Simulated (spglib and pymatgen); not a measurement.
Total pair distribution g(r) of the ideal crystal, all pairs weighted alike, broadened by a Gaussian of σ = 0.08 Å:

```json
[
 {"r (Å)": "0.6", "g(r)": "0.00"},
 {"r (Å)": "0.7", "g(r)": "0.02"},
 {"r (Å)": "0.8", "g(r)": "0.53"},
 {"r (Å)": "0.9", "g(r)": "3.52"},
 {"r (Å)": "1.0", "g(r)": "5.03"},
 {"r (Å)": "1.1", "g(r)": "1.54"},
 {"r (Å)": "1.2", "g(r)": "0.10"},
 {"r (Å)": "1.3", "g(r)": "0.00"},
 {"r (Å)": "1.4", "g(r)": "0.06"},
 {"r (Å)": "1.5", "g(r)": "0.54"},
 {"r (Å)": "1.6", "g(r)": "1.00"},
 {"r (Å)": "1.7", "g(r)": "0.39"},
 {"r (Å)": "1.8", "g(r)": "0.04"},
 {"r (Å)": "1.9", "g(r)": "0.19"},
 {"r (Å)": "2.0", "g(r)": "0.59"},
 {"r (Å)": "2.1", "g(r)": "0.40"},
 {"r (Å)": "2.2", "g(r)": "0.23"},
 {"r (Å)": "2.3", "g(r)": "0.78"},
 {"r (Å)": "2.4", "g(r)": "0.75"},
 {"r (Å)": "2.5", "g(r)": "0.28"},
 {"r (Å)": "2.6", "g(r)": "0.78"},
 {"r (Å)": "2.7", "g(r)": "1.26"},
 {"r (Å)": "2.8", "g(r)": "0.58"},
 {"r (Å)": "2.9", "g(r)": "0.07"},
 {"r (Å)": "3.0", "g(r)": "0.10"},
 {"r (Å)": "3.1", "g(r)": "0.48"},
 {"r (Å)": "3.2", "g(r)": "1.16"},
 {"r (Å)": "3.3", "g(r)": "1.88"},
 {"r (Å)": "3.4", "g(r)": "1.82"},
 {"r (Å)": "3.5", "g(r)": "1.50"},
 {"r (Å)": "3.6", "g(r)": "1.14"},
 {"r (Å)": "3.7", "g(r)": "1.27"},
 {"r (Å)": "3.8", "g(r)": "1.86"},
 {"r (Å)": "3.9", "g(r)": "1.74"},
 {"r (Å)": "4.0", "g(r)": "1.34"},
 {"r (Å)": "4.1", "g(r)": "1.27"},
 {"r (Å)": "4.2", "g(r)": "1.18"},
 {"r (Å)": "4.3", "g(r)": "1.32"},
 {"r (Å)": "4.4", "g(r)": "0.94"},
 {"r (Å)": "4.5", "g(r)": "0.63"},
 {"r (Å)": "4.6", "g(r)": "0.78"},
 {"r (Å)": "4.7", "g(r)": "0.71"},
 {"r (Å)": "4.8", "g(r)": "0.52"},
 {"r (Å)": "4.9", "g(r)": "0.77"},
 {"r (Å)": "5.0", "g(r)": "1.07"},
 {"r (Å)": "5.1", "g(r)": "0.83"},
 {"r (Å)": "5.2", "g(r)": "0.64"},
 {"r (Å)": "5.3", "g(r)": "0.78"},
 {"r (Å)": "5.4", "g(r)": "0.94"},
 {"r (Å)": "5.5", "g(r)": "0.87"},
 {"r (Å)": "5.6", "g(r)": "0.55"},
 {"r (Å)": "5.7", "g(r)": "0.42"},
 {"r (Å)": "5.8", "g(r)": "0.83"},
 {"r (Å)": "5.9", "g(r)": "1.71"},
 {"r (Å)": "6.0", "g(r)": "1.80"}
]
```

To which candidate does the pair distribution belong?
(A) CoH4(BrO)2, C2/m (No. 12), a = 7.9729 Å, b = 8.7476 Å, c = 3.8112 Å, α = γ = 90.00°, β = 101.28°
(B) CoRe2H8O12, P-1 (No. 2), a = 6.7052 Å, b = 7.0084 Å, c = 7.4652 Å, α = 64.62°, β = 69.06°, γ = 71.25°
(C) Sr2Co(BrO)2, I4/mmm (No. 139), a = b = 4.1026 Å, c = 17.3592 Å, α = β = γ = 90.00°

A, CoH4(BrO)2, C2/m (No. 12), a = 7.9729 Å, b = 8.7476 Å, c = 3.8112 Å, α = γ = 90.00°, β = 101.28°

Other candidates: Sr2Co(BrO)2, DFT-relaxed, Materials Project mp-23114; CoRe2H8O12, DFT-relaxed, Materials Project mp-753358.

Structure: Materials Project mp-24410, relaxed with DFT. (spglib and pymatgen; tolerance 0.01 Å.)
